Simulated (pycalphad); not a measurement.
CALPHAD calculation (pycalphad, COST 507 light-alloy database (1999)), 1 atm. No gas phase is included, though pure Zn would boil below 1177 °C. The database dates from 1999; later assessments differ in places, in temperatures and in the compounds included. Diffusion is slow at the low end, where real alloys seldom reach equilibrium.

Molar enthalpy of Cu-13.1Zn (wt.%) in equilibrium (SER reference):

| T (°C) | H (kJ/mol) | phases |
|---|---|---|
| 1177 | 41.31 | liquid |
| 1127 | 39.74 | liquid |
| 1077 | 38.17 | liquid |
| 1052 | 37.39 | liquid |
| 1027 | 30.46 | liquid + fcc |
| 1002 | 23.52 | fcc |
| 977 | 22.77 | fcc |
| 927 | 21.29 | fcc |
| 877 | 19.82 | fcc |
| 827 | 18.35 | fcc |
| 777 | 16.89 | fcc |
| 727 | 15.44 | fcc |
| 677 | 14.00 | fcc |
| 627 | 12.57 | fcc |
| 577 | 11.15 | fcc |
| 527 | 9.74 | fcc |
| 477 | 8.34 | fcc |
| 427 | 6.95 | fcc |
| 377 | 5.58 | fcc |
| 327 | 4.22 | fcc |
| 277 | 2.88 | fcc |
| 227 | 1.56 | fcc |
| 177 | 0.25 | fcc |
| 127 | -1.03 | fcc |
| 77 | -2.30 | fcc |

Cooling from 1052 °C to 1002 °C, across the freezing range, releases 13.9 kJ/mol, or 218 J/g. The slope is 31 J/(mol K) in the liquid and 30 J/(mol K) just below the solidus, where it includes any heat of precipitation. Liquidus 1034 °C, solidus 1018 °C. Changes were sought between steps of 25 K, so a narrower field can be missed.
